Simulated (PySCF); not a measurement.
Computed shifts of a molecule C3H9Al, PBE0/pcSseg-1 (PySCF), GIAO, gas phase, atoms alike by connectivity averaged where their shifts nearly agree, in ppm (number of nuclei): ¹H: 5.68 (2), 1.60 (6), 0.40 (1). ¹³C: 22.8 (2), 21.0 (1). References: ¹H against TMS (σ = 31.56 ppm); ¹³C against TMS (σ = 186.3 ppm), references at their B3LYP-D3(BJ)/def2-TZVP geometries, non-relativistic. Coordinates come from a ωB97X-D3(BJ)/def2-SVP optimisation. One conformer was computed; it need not be the lowest.

Identify the compound among the candidates.
A) CC[CH2][AlH2]
B) C[CH](C)[AlH2]
C) [CH3][Al]([CH3])[CH3]
D) C[CH2][AlH][CH3]

B, C[CH](C)[AlH2]
